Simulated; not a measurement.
# O vacancy (charge +2) in CeO2: levels by PBEsol and G0W0, part 3 of 3

Where do the states of O vacancy (charge +2) in CeO2 lie, and how far does G0W0 move them?

PBEsol, HSE06, G0W0 and BSE in a supercell, plane waves, PAW. Known limits of the many-body steps: not at the basis limit; f levels unsure; charged cell, levels uncorrected; exciton meets its images; no spin polarisation; f levels unsure; no spin-orbit coupling; coarse k mesh; bindings not settled in the k mesh.

So far. Step 7 (The defect cell: G0W0, 2×2×2 mesh, 376 empty bands …): The gap on the mesh goes from 1.85 eV to 3.50 eV, a correction of +1.64 eV. The program marks an edge row as in doubt. Between the two edge states, bare exchange in place of the xc potential would open the gap by 17.10 eV, and correlation takes back 15.46 eV. Step 8 (The defect cell: HSE06): The gap stands +1.61 eV against PBEsol.

In doubt: one-shot GW on d or f shells is unsure (steps 3, 7, 9), so the values of those runs are not to be relied on; a part-filled 4f shell, where there is one, can sit in one of many states (step 5), so energies may not be the lowest and differences between runs may mislead.

### Step 9. Excitons on G0W0 levels, at cheaper settings: 2×2×2 mesh, 333 empty bands, screening to 90 eV, PAW set soft_1 files

Optical absorption needs the electron-hole interaction, solved here in a basis of vertical transitions on the mesh.

This step: Bethe-Salpeter equation with static RPA screening on PBEsol, plane waves, PAW; PAW set soft_1.

Input file input.yaml:

```yaml
crystal:
  lattice:
    - [0.0, 5.4073, 5.4073]
    - [5.4073, 0.0, 5.4073]
    - [5.4073, 5.4073, 0.0]
  atoms:
    - { symbol: Ce, position: [-0.0047714713, -0.0047714713, -0.0047714713] }
    - { symbol: Ce, position: [-0.0047714713, -0.0047714713, 0.514314414] }
    - { symbol: Ce, position: [-0.0047714713, 0.514314414, -0.0047714713] }
    - { symbol: Ce, position: [0.0038291239, 0.4987236254, 0.4987236254] }
    - { symbol: Ce, position: [0.514314414, -0.0047714713, -0.0047714713] }
    - { symbol: Ce, position: [0.4987236254, 0.0038291239, 0.4987236254] }
    - { symbol: Ce, position: [0.4987236254, 0.4987236254, 0.0038291239] }
    - { symbol: Ce, position: [0.4987236254, 0.4987236254, 0.4987236254] }
    - { symbol: O, position: [0.124670046, 0.124670046, 0.625329954] }
    - { symbol: O, position: [0.124670046, 0.625329954, 0.124670046] }
    - { symbol: O, position: [0.124670046, 0.625329954, 0.625329954] }
    - { symbol: O, position: [0.625329954, 0.124670046, 0.124670046] }
    - { symbol: O, position: [0.625329954, 0.124670046, 0.625329954] }
    - { symbol: O, position: [0.625329954, 0.625329954, 0.124670046] }
    - { symbol: O, position: [0.625, 0.625, 0.625] }
    - { symbol: O, position: [0.375, 0.375, 0.375] }
    - { symbol: O, position: [0.3596025886, 0.3596025886, 0.8903974114] }
    - { symbol: O, position: [0.3596025886, 0.8903974114, 0.3596025886] }
    - { symbol: O, position: [0.3596025886, 0.8903974114, 0.8903974114] }
    - { symbol: O, position: [0.8903974114, 0.3596025886, 0.3596025886] }
    - { symbol: O, position: [0.8903974114, 0.3596025886, 0.8903974114] }
    - { symbol: O, position: [0.8903974114, 0.8903974114, 0.3596025886] }
    - { symbol: O, position: [0.875, 0.875, 0.875] }
total_charge: 2
kpoints:
  mp_grid: { grid: [2, 2, 2] }
hamiltonian:
  xc: pbesol
  pseudopotentials: { kind: paw, paw: { folder: soft_1 }, xc_functional: pbe }
scf:
  occupations: { method: fixed }
gw:
  n_empty_bands: 333
  ecut_chi: 90.0
  qp_bands: [v1, c1]
  screening: { model: contour_deformation }
  bse:
    transition_bands: [v5, c5]
    qp_source: gw
    spin: both
    broadening: 0.1
    e_max: 9
    de: 0.05
    n_excitons: 10
```

The run is started by

```sh
dft run input.yaml --threads 8 --pin off --max-ram 17510MiB --backend cpu --events-out ev --progress --plain --runs-dir out
```

Numbers of over 12 decimals in the logs are rounded to 6 here.

Log:

```text
[...]
Crystal: 23 atoms, lattice volume = 316.207 Å³
Basis set: ecut = 420 eV, 6183 PW (Γ)
Bands: 115, of which v1, the nominal top of the filled ones, is band 92 counted from 1 (91 counted from 0)
Symmetry: 24 space group operations
[...]
k-points: 3 of 8
[...]
SCF iter   1: F=—  HF=-60361.600809 eV  |F-HF|=—  |Δ(HF+E_count)|=         —  Δρ=5.01e-2  dr2=8.05e0  ethr=3.10e-3  ⟨swp⟩=3.0  Hψ=1304  notcnv=0  defer=5
[...]
SCF iter  15: F=-60359.878852 eV  HF=-60359.878852 eV  |F-HF|=8.23e-9  |Δ(HF+E_count)|=   4.32e-8  Δρ=3.00e-6  dr2=2.77e-8  ethr=5.43e-11  ⟨swp⟩=11.0  Hψ=1659  notcnv=0
SCF 1 converged in 15 iterations: F = -60359.878852 eV  dr2 = 2.77e-8
[...]
G₀W₀ screening: q 1/3
[... further progress lines ...]
BSE kernel: spin channel 1/2
BSE solve: spin channel 1/2
BSE kernel: spin channel 2/2
BSE solve: spin channel 2/2
[...]
SCF converged after 15 iterations
Free energy (F): -60359.878852 eV
[...]
Internal energy: -60359.878852 eV  (E = F + TS)
E sigma→0 (E₀):  -60359.878852 eV
Fermi energy:    10.431591 eV
[...]
--- Band table (eV) ---
  k-point 0: bands = [... 88 lower, 9.8380, 9.8907, 9.8907, 9.8907, 12.2846, 12.2846, 12.2846, 12.2905, ... 19 higher]
  k-point 1: bands = [... 88 lower, 10.0177, 10.0282, 10.2558, 10.2558, 12.3142, 12.3142, 12.3527, 12.3878, ... 19 higher]
  k-point 2: bands = [... 88 lower, 10.1425, 10.3349, 10.4316, 10.4316, 12.3484, 12.3484, 12.3540, 12.3556, ... 19 higher]
[...]
0    88      9.8380   -25.6605     4.1575   -21.9535  0.6789    10.2830    10.2886  root
     0    89      9.8380   -25.6605     4.1575   -21.9535  0.6789    10.2830    10.2886  root
     0    90      9.8907   -26.4225     3.6432   -23.4469  0.6725    10.5474    10.5583  root
     0    91      9.8907   -26.4225     3.6432   -23.4469  0.6725    10.5474    10.5583  root
     0    92      9.8907   -26.4225     3.6432   -23.4469  0.6725    10.5474    10.5583  root
     0    93     12.2846   -23.2868   -11.6325   -37.0769  0.5664    14.8260    14.4423  root ?
     0    94     12.2846   -23.2868   -11.6325   -37.0769  0.5664    14.8260    14.4423  root ?
     0    95     12.2846   -23.2868   -11.6325   -37.0769  0.5664    14.8260    14.4423  root ?
     0    96     12.2905   -23.1200   -12.1858   -37.4830  0.5599    14.8849    14.4678  root ?
     0    97     12.2905   -23.1200   -12.1858   -37.4830  0.5599    14.8849    14.4678  root ?
     1    88     10.0177   -25.6886     4.3024   -21.7835  0.6863    10.4110    10.4151  root
     1    89     10.0177   -25.6886     4.3024   -21.7835  0.6863    10.4110    10.4151  root
     1    90     10.0282   -25.5512     4.5479   -21.3009  0.6936    10.3235    10.3258  root
[...]
1    93     12.3142   -23.3185   -11.9204   -37.3821  0.5600    14.8513    14.4573  root ?
     1    94     12.3142   -23.3185   -11.9204   -37.3821  0.5600    14.8513    14.4573  root ?
     1    95     12.3527   -23.4166   -11.8155   -37.3528  0.5596    14.8626    14.4734  root ?
[...]
2    89     10.1425   -26.1783     3.6962   -23.0671  0.6826    10.7201    10.7276  root
     2    90     10.3349   -26.1782     3.9237   -22.7485  0.6934    10.8238    10.8289  root
     2    91     10.4316   -26.2736     3.8540   -22.9589  0.6870    10.9648    10.9709  root
     2    92     10.4316   -26.2736     3.8540   -22.9589  0.6870    10.9648    10.9709  root
[...]
2    94     12.3484   -23.2071   -11.7661   -37.1050  0.5619    14.8600    14.4803  root ?
     2    95     12.3540   -23.5047   -12.1045   -37.7484  0.5553    14.8938    14.4932  root ?
     2    96     12.3556   -23.4949   -12.1172   -37.7491  0.5551    14.8941    14.4927  root ?
     2    97     12.3952   -21.8704   -11.3672   -35.3487  0.5769    14.8668    14.5063  root ?
--- BSE, the full Hamiltonian: transition bands 88..97 (1-based), QP source G₀W₀ energies, Δ = 0.0000 eV, η = 0.1000 eV ---
  direct gap over the transition bands E_g = 3.5094 eV
  independent-particle ε₂ (isotropic): the first peak in photon energy that reaches 0.5 of the largest value on the photon grid stands at 3.8500 eV
  singlet: D = 205 transitions (at most N_k N_v N_c = 8·6·5), matrices of 0.03 MB by symmetry, their asymmetry as assembled 9.36e-13
    solver: dense (205 poles)
    ε₂ (isotropic): the first peak in photon energy that reaches 0.5 of the largest value on the photon grid stands at 3.4500 eV
    lowest excitons Ω (binding E_g − Ω): Ω1 = 3.1229 eV (0.3865 eV) Ω2 = 3.1414 eV (0.3679 eV) Ω3 = 3.1414 eV (0.3679 eV)
  triplet (exchange-off; dark — its exciton energies are the physical product): D = 205 transitions (at most N_k N_v N_c = 8·6·5), matrices of 0.03 MB by symmetry, their asymmetry as assembled 1.00e-12
    solver: dense (205 poles)
[...]
```

Elapsed: 43 s, on 8 threads of Arm Neoverse V2, shared host; peak memory 2 GiB; 5.3 min of CPU time.

Numbers from this step:

```yaml
rpa_eps_infinity_on_this_mesh_eigenvalues: 7.598, 7.598, 7.598
lowest_singlet_exciton: 3.123 eV
its_depth_below_that_separation: 0.3865 eV
least_direct_separation_of_filled_and_empty_levels: 3.509 eV
transitions_in_the_window: 205
lowest_triplet_exciton: 3.121 eV
triplet_binding: 0.3882 eV
```

The binding is 0.98 times the screened Coulomb term of one mesh cell (0.39 eV), so it is not shown settled.

The lowest singlet stands at 3.123 eV, 0.386 eV under the least direct gap on its mesh.

The ε₂ has structure finer than the step of the table below, so its rows give means over 0.25 eV, whole bins alone (the curve runs from 0 to 9 eV). Peaks (eV: height): BSE xx=yy=zz 3.450: 2.22; no interaction, no local fields xx=yy=zz 3.850: 2.21.

Lorentzian half-width 0.1 eV; transition window only. Limits: finite bands, cutoff and mesh; f levels unsure; charged cell, levels uncorrected; exciton meets its images; no spin polarisation; f levels unsure; no spin-orbit coupling; coarse k mesh; exciton not shown settled in the k mesh. ε₂ against photon energy; means over each step:

```
photon energy (eV)  BSE xx=yy=zz  no interaction, no local fields xx=yy=zz
              0.25        7.6e-4                                    5.7e-4
              0.50       0.00158                                   0.00117
              0.75       0.00250                                   0.00183
              1.00       0.00359                                   0.00260
              1.25       0.00498                                   0.00353
              1.50       0.00683                                   0.00471
              1.75       0.00946                                   0.00628
              2.00        0.0135                                   0.00848
              2.25        0.0201                                    0.0117
              2.50        0.0327                                    0.0170
              2.75        0.0621                                    0.0263
              3.00         0.175                                    0.0458
              3.25         0.682                                     0.103
              3.50          1.71                                     0.372
              3.75         0.732                                      1.49
              4.00         0.377                                      1.02
              4.25        0.0888                                     0.649
              4.50        0.0407                                     0.148
              4.75        0.0239                                    0.0553
              5.00        0.0159                                    0.0300
              5.25        0.0113                                    0.0190
              5.50       0.00841                                    0.0132
              5.75       0.00651                                   0.00965
              6.00       0.00517                                   0.00737
              6.25       0.00420                                   0.00580
              6.50       0.00348                                   0.00467
              6.75       0.00292                                   0.00384
              7.00       0.00248                                   0.00321
              7.25       0.00213                                   0.00271
              7.50       0.00184                                   0.00232
              7.75       0.00161                                   0.00201
              8.00       0.00142                                   0.00175
              8.25       0.00125                                   0.00154
              8.50       0.00112                                   0.00136
              8.75        1.0e-3                                   0.00121
```

### Step 10. Levels and corrections

Bands near the gap of the defect cell: share of density within 3 Å of the centre, width over the mesh, and mean G0W0 correction less that of v1. Within a degenerate set only the sum of the shares has meaning.

```csv
band,share near centre,PBEsol width (eV),mean correction (eV),Z
v5,0.44,0.30,−0.05,0.68
v4,0.44,0.30,−0.05,0.68
v3,0.30,0.44,−0.04,0.69
v2,0.45,0.54,+0.00,0.68
v1,0.45,0.54,+0.00,0.68
c1,0.10,0.06,+1.64,0.56
c2,0.10,0.06,+1.64,0.56
c3,0.06,0.07,+1.64,0.56
c4,0.11,0.10,+1.65,0.56
c5,0.34,0.10,+1.64,0.57
```

```csv
level,"gap, perfect (eV)","highest filled to lowest empty, defect cell (eV)"
PBEsol,1.95,1.85
HSE06,3.59,3.47
G0W0,3.69,3.50
```

### Step 11. Results

| Property | Result |
| --- | --- |
| PBEsol, defect cell | 1.85 eV |
| HSE06, defect cell | 3.47 eV |
| G0W0, defect cell | 3.50 eV |
| G0W0, perfect cell | 3.69 eV |
| lowest singlet exciton | 3.12 eV |
| supercell | 23 atoms, 2×2×2 mesh |
| known limits | not at the basis limit; f levels unsure; charged cell, levels uncorrected; exciton meets its images; no spin polarisation; f levels unsure; no spin-orbit coupling; coarse k mesh |

In words: No band shown gathers strongly near the centre, so the defect puts no clear level into the gap. G0W0 opens the host gap by +1.73 eV and the separation of highest filled and lowest empty level in the defect cell by +1.64 eV. The lowest singlet lies at 3.123 eV, 0.386 eV below the least direct separation of 3.509 eV; all 10 listed states are dark or nearly so. The lowest triplet lies 2 meV below the lowest singlet, which need not be its partner. Levels are vertical, at one geometry; charge transition levels would need relaxation in each state. The 2×2×2 mesh is coarse for this cell (its supercell is 15 Å along the shortest edge). The RPA ε∞ on it, from the PBEsol start, is 7.60; such meshes misread the long-range screening, most where the gap is narrow. Empty 4f levels lie among the conduction bands. Their place in the start is unsure; it enters the screening, and the edge itself where they lie low. The cell is charged and its levels carry no finite-size correction. The supercell is small, so an exciton meets its periodic images, and its energy is not settled. The runs have no spin polarisation. For a closed low-spin shell that is the natural state; where a d or f shell is open it is a constraint, and the gap is then not the crystal's own. The compound holds f electrons or empty f levels, where one-shot G0W0 is unsure. The many-body steps are scalar-relativistic: spin-orbit coupling is not in them. The program marks a band-edge row as in doubt, so the gap is less sure than its digits.

[Paths, hosts, dates, memory and timing lines, banners, echoed tables and standing remarks are left out of the program output.]

[Logs are printed without paths, hosts, clocks, repeated set-up lines and the standing remarks that a program may print on its own settings, such as how far it seeks lower states.]

[Runs of the session that timed out or met a known fault of the program may be left out.]

[Cells called generated may have been cut or substituted from an entry of the Crystallography Open Database or the Materials Project.]

[Hosts, paths, dates, database ids (printed as entryN), source tags and the programs' standing remarks are cut or masked in the printed files.]
